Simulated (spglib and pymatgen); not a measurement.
# KRb2ScI6: one structure

Here is the system:

```
KRb2ScI6
1.0
    0.00000     6.25150     6.25150
    6.25150     0.00000     6.25150
    6.25150     6.25150     0.00000
K Rb Sc I
1 2 1 6
Direct
  0.50000   0.50000   0.50000
  0.75000   0.75000   0.75000
  0.25000   0.25000   0.25000
  0.00000   0.00000   0.00000
  0.76876   0.23124   0.23124
  0.23124   0.76876   0.76876
  0.23124   0.76876   0.23124
  0.76876   0.23124   0.76876
  0.23124   0.23124   0.76876
  0.76876   0.76876   0.23124
```

### Question
Determine the space group and list the independent atoms.

### Answer
Cubic, point group m-3m, Pearson symbol cF40; the primitive cell holds 10 atoms. Sites, in one of the equivalent choices of origin:

Space group Fm-3m (No. 225); a = 12.503 Å, b = 12.503 Å, c = 12.503 Å, α = 90.00°, β = 90.00°, γ = 90.00°

```
atom  site  symmetry       x       y       z
----  ----  --------  ------  ------  ------
K       4b      m-3m  0.5000  0.5000  0.5000
Rb      8c      -43m  0.2500  0.2500  0.2500
Sc      4a      m-3m  0.0000  0.0000  0.0000
I      24e      4m.m  0.0000  0.0000  0.2312
```

Structure: Materials Project mp-1110633, relaxed with DFT. By spglib and pymatgen, symprec 0.01 Å.
